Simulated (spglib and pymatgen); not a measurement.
**Tb4Bi3 in I-43d**

Space group I-43d (No. 220); a = b = c = 9.3896 Å, α = β = γ = 90.00°

```csv
atom,site,symmetry,x,y,z
Tb,16c,.3.,0.1775,0.1775,0.1775
Bi,12b,-4..,0.1250,0.5000,0.2500
```

In the conventional cell, repeated periodically, the Tb atom at (0.1775, 0.1775, 0.1775) of the first cell is removed; no atom relaxes.

**Question.** What space group results, and how do the sites split?

**Answer.** Trigonal, point group 3 (order 3, from 24), Pearson symbol hR27. (No energy is implied.) Sites in one of the equivalent settings:

Space group R3, hexagonal axes (No. 146); a = 13.279 Å, b = 13.279 Å, c = 16.263 Å, α = 90.00°, β = 90.00°, γ = 120.00°

```csv
atom,site,symmetry,x,y,z
Tb,9b,1,0.2150,0.2850,0.1075
Tb,9b,1,0.3817,0.1183,0.1908
Tb,3a,3.,0.0000,0.0000,0.4275
Bi,9b,1,0.6250,0.1250,0.6250
Bi,9b,1,0.8750,0.3750,0.8750
Tb,9b,1,0.0484,0.5967,0.2742
Tb,9b,1,0.0484,0.4516,0.0242
Tb,3a,3.,0.0000,0.0000,0.6775
Tb,3a,3.,0.0000,0.0000,0.9275
Bi,9b,1,0.6250,0.1250,0.1250
Bi,9b,1,0.2083,0.0417,0.0417
```

The structure is the DFT-relaxed one (GGA, GGA+U or r2SCAN) of Materials Project entry mp-570759. (spglib and pymatgen; tolerance 0.01 Å.)
